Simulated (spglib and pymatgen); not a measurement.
**SrSmB$_{12}$ structure problem**

The cell below is in an arbitrary setting: basis, origin, orientation and order of atoms are not standard.

```
CELL_PARAMETERS angstrom
     -4.14424     4.14424    -8.29909
      0.00000     4.14424     0.00000
      0.00000     0.00000    -8.29909
ATOMIC_POSITIONS crystal
  B  0.26619 0.57555 0.40300
  B  0.26619 0.27649 0.75708
  B  0.26619 0.57555 0.60678
  B  0.96713 0.87461 0.05614
  B  0.26619 0.57555 0.10414
  B  0.26619 0.27649 0.25270
  B  0.56525 0.27649 0.95364
  B  0.26619 0.57555 0.90564
  B  0.26619 0.87461 0.75708
  B  0.96713 0.87461 0.55176
  B  0.26619 0.87461 0.25270
  B  0.56525 0.27649 0.45802
  Sm 0.76619 0.57555 0.50489
  Sr 0.76619 0.57555 0.00489
```

**Question.** What is the symmetry of this crystal? Give space group, standard cell and sites.

**Answer.** Tetragonal, point group 4/mmm, Pearson symbol tP14; the primitive cell holds 14 atoms. Sites, in one of the equivalent choices of origin:

Space group P4/mmm (No. 123); a = 4.144 Å, b = 4.144 Å, c = 8.299 Å, α = 90.00°, β = 90.00°, γ = 90.00°

```
atom  site  symmetry       x       y       z
----  ----  --------  ------  ------  ------
Sr      1b     4/mmm  0.0000  0.0000  0.5000
Sm      1a     4/mmm  0.0000  0.0000  0.0000
B       8t       .m.  0.2009  0.5000  0.2478
B       2h       4mm  0.5000  0.5000  0.3981
B       2h       4mm  0.5000  0.5000  0.0992
```

The structure is the DFT-relaxed one (GGA, GGA+U or r2SCAN) of Materials Project entry mp-1217758. Worked out with spglib and pymatgen to 0.01 Å.
